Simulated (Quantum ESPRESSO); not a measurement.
## A self-consistent single point of a (001) slab of Be (cut from a parent of space group no. 194; 6 atoms in the cell) with Quantum ESPRESSO

Method of the run: PBE, GBRV 1.5 ultrasoft (PBE) pseudopotentials (plane waves; Quantum ESPRESSO).

Input as run:

```fortran
&CONTROL
 calculation = 'scf'
 prefix = 'pwscf'
 outdir = './tmp'
 pseudo_dir = './'
 tprnfor = .true.
 tstress = .true.
/
&SYSTEM
 ibrav = 0
 celldm(1) = 4.34957484
 nat = 6
 ntyp = 1
 ecutwfc = 40
 ecutrho = 200
 occupations = 'smearing'
 smearing = 'cold'
 degauss = 0.0147
/
&ELECTRONS
 conv_thr = 1e-8
 mixing_beta = 0.4
/
ATOMIC_SPECIES
Be     9.0122  be_pbe_v1.4.uspp.F.UPF
ATOMIC_POSITIONS {crystal}
Be    0.33333333    0.66666667    0.37195700
Be    0.66666667    0.33333333    0.28659900
Be    0.33333333    0.66666667    0.54267900
Be    0.66666667    0.33333333    0.45732100
Be    0.33333333    0.66666667    0.71340100
Be    0.66666667    0.33333333    0.62804300
K_POINTS {automatic}
22 22 1  0 0 0
CELL_PARAMETERS {alat}
   1.00000000     0.00000000     0.00000000
  -0.50000000     0.86602540     0.00000000
   0.00000000     0.00000000     9.09555435
```

The program printed (abridged):

```
     Message from routine setup:
     using ibrav=0 with symmetry is DISCOURAGED, use correct ibrav instead
     G-vector sticks info
     --------------------
     sticks:   dense  smooth     PW     G-vecs:    dense   smooth      PW
     Sum         253     211     61                30911    22209    4039

     bravais-lattice index     =            0
     lattice parameter (alat)  =       4.3496  a.u.
     unit-cell volume          =     648.1869 (a.u.)^3
     number of atoms/cell      =            6
     number of atomic types    =            1
     number of electrons       =        24.00
     number of Kohn-Sham states=           16
     kinetic-energy cutoff     =      40.0000  Ry
     charge density cutoff     =     200.0000  Ry
     scf convergence threshold =      1.0E-08
     mixing beta               =       0.4000
     number of iterations used =            8  plain     mixing
     Exchange-correlation=  SLA  PW   PBX  PBC
                           (   1   4   3   4   0   0   0)

     crystal axes: (cart. coord. in units of alat)
               a(1) = (   1.000000   0.000000   0.000000 )
               a(2) = (  -0.500000   0.866025   0.000000 )
               a(3) = (   0.000000   0.000000   9.095554 )

     reciprocal axes: (cart. coord. in units 2 pi/alat)
               b(1) = (  1.000000  0.577350 -0.000000 )
               b(2) = (  0.000000  1.154701  0.000000 )
               b(3) = (  0.000000 -0.000000  0.109944 )

     ./be_pbe_v1.4.uspp.F.UPF
     Pseudo is Ultrasoft, Zval =  4.0
     Using radial grid of  769 points,  6 beta functions with:
     Q(r) pseudized with 10 coefficients,  rinner =    1.000   1.000   1.000
                                                       1.000   1.000

     atomic species   valence    mass     pseudopotential
     Be                4.00     9.01220     Be( 1.00)

     12 Sym. Ops., with inversion, found

   Cartesian axes

     site n.     atom                  positions (alat units)
         1        Be     tau(   1) = (  -0.0000000   0.5773503   3.3831551  )
         2        Be     tau(   2) = (   0.5000000   0.2886751   2.6067768  )
         3        Be     tau(   3) = (  -0.0000000   0.5773503   4.9359663  )
         4        Be     tau(   4) = (   0.5000000   0.2886751   4.1595880  )
         5        Be     tau(   5) = (  -0.0000000   0.5773503   6.4887776  )
         6        Be     tau(   6) = (   0.5000000   0.2886751   5.7123992  )

     number of k points=    52  Marzari-Vanderbilt smearing, width (Ry)=  0.0147
                       cart. coord. in units 2pi/alat
        k(    1) = (   0.0000000   0.0000000   0.0000000), wk =   0.0041322
        k(    2) = (   0.0000000   0.0524864   0.0000000), wk =   0.0247934
        k(    3) = (   0.0000000   0.1049728   0.0000000), wk =   0.0247934
   [... 49 lines left out ...]

     Dense  grid:    30911 G-vectors     FFT dimensions: (  20,  20, 180)

     Smooth grid:    22209 G-vectors     FFT dimensions: (  18,  18, 160)

     Initial potential from superposition of free atoms

     starting charge      23.9991, renormalised to      24.0000

     negative rho (up, down):  2.708E-05 0.000E+00

     Self-consistent Calculation

     iteration #  1     ecut=    40.00 Ry     beta= 0.40
     Davidson diagonalization with overlap
     ethr =  1.00E-02,  avg # of iterations =  2.2

     negative rho (up, down):  2.222E-05 0.000E+00

     total energy              =    -169.27067438 Ry
     estimated scf accuracy    <       0.29716253 Ry

     iteration #  2     ecut=    40.00 Ry     beta= 0.40
     Davidson diagonalization with overlap
     ethr =  1.24E-03,  avg # of iterations =  5.1

     negative rho (up, down):  1.980E-05 0.000E+00

     total energy              =    -169.10442043 Ry
     estimated scf accuracy    <       3.65590120 Ry

     iteration #  3     ecut=    40.00 Ry     beta= 0.40
     Davidson diagonalization with overlap
     ethr =  1.24E-03,  avg # of iterations =  4.2

     negative rho (up, down):  2.032E-05 0.000E+00

     total energy              =    -169.39208621 Ry
     estimated scf accuracy    <       0.08105274 Ry

   [... 6 blocks of this kind left out ...]

     iteration # 10     ecut=    40.00 Ry     beta= 0.40
     Davidson diagonalization with overlap
     ethr =  1.03E-09,  avg # of iterations =  2.0

     negative rho (up, down):  2.839E-05 0.000E+00

     total energy              =    -169.39880049 Ry
     estimated scf accuracy    <       0.00000002 Ry

     iteration # 11     ecut=    40.00 Ry     beta= 0.40
     Davidson diagonalization with overlap
     ethr =  6.39E-11,  avg # of iterations =  2.5

     negative rho (up, down):  2.834E-05 0.000E+00

     End of self-consistent calculation

          k = 0.0000 0.0000 0.0000 (  2845 PWs)   bands (ev):

   -98.0672 -98.0545 -97.8402 -97.8401 -97.8061 -97.8060  -9.0111  -8.2111
    -7.1276  -5.6744  -3.9342  -1.2221  -0.7368   4.5495   5.8830   6.8619

          k = 0.0000 0.0525 0.0000 (  2837 PWs)   bands (ev):

   -98.0668 -98.0542 -97.8399 -97.8398 -97.8058 -97.8058  -8.9530  -8.1527
    -7.0688  -5.6143  -3.8708  -1.1594  -0.6655   4.5828   5.9501   6.9305

   [... 50 blocks of this kind left out ...]

     the Fermi energy is     1.4795 ev

!    total energy              =    -169.39880049 Ry
     estimated scf accuracy    <          6.5E-10 Ry
     smearing contrib. (-TS)   =      -0.00044262 Ry
     internal energy E=F+TS    =    -169.39835787 Ry

     The total energy is F=E-TS. E is the sum of the following terms:
     one-electron contribution =    -796.72171901 Ry
     hartree contribution      =     373.61583362 Ry
     xc contribution           =     -30.35781156 Ry
     ewald contribution        =     284.06533908 Ry

     convergence has been achieved in  11 iterations

     Forces acting on atoms (cartesian axes, Ry/au):

     atom    1 type  1   force =    -0.00000000   -0.00000000    0.00299411
     atom    2 type  1   force =    -0.00000000   -0.00000000   -0.00529684
     atom    3 type  1   force =     0.00000000   -0.00000000   -0.00039117
     atom    4 type  1   force =    -0.00000000   -0.00000000    0.00039117
     atom    5 type  1   force =    -0.00000000   -0.00000000    0.00529684
     atom    6 type  1   force =     0.00000000    0.00000000   -0.00299411

     Total force =     0.008623     Total SCF correction =     0.000069

          total   stress  (Ry/bohr**3)                   (kbar)     P=      -32.62
  -0.00036363  -0.00000000   0.00000000          -53.49       -0.00        0.00
  -0.00000000  -0.00036364   0.00000000           -0.00      -53.49        0.00
  -0.00000000  -0.00000000   0.00006205           -0.00       -0.00        9.13

   JOB DONE.
```

The run converged in 11 iterations.

The starting cell comes from a database of computed structures (which also holds hypothetical and non-ambient phases and stackings), without a prior relaxation at this level. The slab is cut from that crystal, and its faces are unrelaxed. Its lattice was rescaled in the plane by a random factor within 2.5 % of one.
